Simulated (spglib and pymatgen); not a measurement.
## AlGaNi6 in P4/mmm

Space group P4/mmm (No. 123); a = b = 3.532 Å, c = 7.061 Å, α = β = γ = 90.00°

```
atom  site  symmetry       x       y       z
----  ----  --------  ------  ------  ------
Al      1a     4/mmm  0.0000  0.0000  0.0000
Ga      1b     4/mmm  0.0000  0.0000  0.5000
Ni      1c     4/mmm  0.5000  0.5000  0.0000
Ni      1d     4/mmm  0.5000  0.5000  0.5000
Ni      4i      2mm.  0.0000  0.5000  0.2493
```

Expand the sites to the full conventional cell.

8 atoms, in fractional coordinates:

| atom | x | y | z |
|---|---|---|---|
| Al | 0.0000 | 0.0000 | 0.0000 |
| Ga | 0.0000 | 0.0000 | 0.5000 |
| Ni | 0.5000 | 0.5000 | 0.0000 |
| Ni | 0.5000 | 0.5000 | 0.5000 |
| Ni | 0.0000 | 0.5000 | 0.2493 |
| Ni | 0.0000 | 0.5000 | 0.7507 |
| Ni | 0.5000 | 0.0000 | 0.2493 |
| Ni | 0.5000 | 0.0000 | 0.7507 |

Coordinates from mp-1228918 of the Materials Project (computed, not measured). Analysis: spglib and pymatgen, 0.01 Å.
